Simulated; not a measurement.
Gas-phase reaction in SMILES: NC1[CH]CCCC1 → [NH]C1CCCCC1
Geometries: B3LYP-D3(BJ)/def2-TZVP minima from the program, one conformer each, not searched for the lowest. Frequencies are from the program.

Wanted: isomerisation energy (0 K, with B3LYP-D3(BJ) harmonic zero-point energies), in eV. Cores are frozen in the correlated levels unless marked. Open shells are spin-unrestricted. Spin-orbit coupling is left out. Non-relativistic. CBS(X,Y): correlation extrapolated as X^-3; Hartree-Fock from the larger set. The bracket is a focal-point correction in the basis named.

| level | program | isomerisation energy (eV) |
|---|---|---|
| revPBE/def2-TZVPD | unnamed code | 0.05 |
| PBE0-D3(BJ)/def2-TZVPD | unnamed code + dftd3 | 0.05 |
| wB97M-V/def2-TZVPD | unnamed code | … |
| SCS-MP2/6-31G | unnamed code | -0.05 |
| SCS-MP2/cc-pVTZ | unnamed code | 0.02 |
| RI-MP2/CBS(cc-pVTZ,cc-pVQZ)+[CCSD(T)-MP2]/cc-pVTZ | unnamed code | 0.05 |

Question: Complete the blanks.

Answer: 
- wB97M-V/def2-TZVPD, isomerisation energy (eV): 0.03
